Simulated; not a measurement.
Input:

Input for the program:
```yaml
crystal:
  periodic: [false, false, false]
  atoms:
    - {symbol: C, position_ang: [2.02642509, -0.88903681, 0.36748483]}
    - {symbol: C, position_ang: [0.60912094, -0.47681478, 0.45787108]}
    - {symbol: C, position_ang: [-0.27106483, -0.91193448, -0.74027805]}
    - {symbol: C, position_ang: [-1.54801548, -0.07023102, -0.59721377]}
    - {symbol: C, position_ang: [-1.10961479, 1.23803452, 0.11547125]}
    - {symbol: C, position_ang: [0.38051172, 1.05001014, 0.46223881]}
    - {symbol: H, position_ang: [2.66161842, -0.46909363, -0.40314972]}
    - {symbol: H, position_ang: [2.44426955, -1.65666669, 1.00275911]}
    - {symbol: H, position_ang: [0.16318319, -0.89680487, 1.36633174]}
    - {symbol: H, position_ang: [0.25405574, -0.66253217, -1.66683488]}
    - {symbol: H, position_ang: [-0.46007939, -1.98568894, -0.75100207]}
    - {symbol: H, position_ang: [-2.02048616, 0.12009219, -1.56136181]}
    - {symbol: H, position_ang: [-2.27924696, -0.60418236, 0.01251972]}
    - {symbol: H, position_ang: [-1.26263668, 2.11571025, -0.51320318]}
    - {symbol: H, position_ang: [-1.69858046, 1.39463114, 1.02028606]}
    - {symbol: H, position_ang: [1.01238599, 1.49661122, -0.31079429]}
    - {symbol: H, position_ang: [0.66134068, 1.50775857, 1.41100461]}
basis:
  gaussian:
    orbitals: aug-cc-pVDZ
magnetization: {spin_polarized: true, initial_magnetization: 1}
correlation: {method: ccsd_t, electrons: outside_noble_gas}
output: {forces: true}
```

Which total energy does the run end on?

-234.55511 Eh (CCSD(T)/aug-cc-pVDZ). The basis has 237 functions.

It need not be the lowest isomer of its formula.
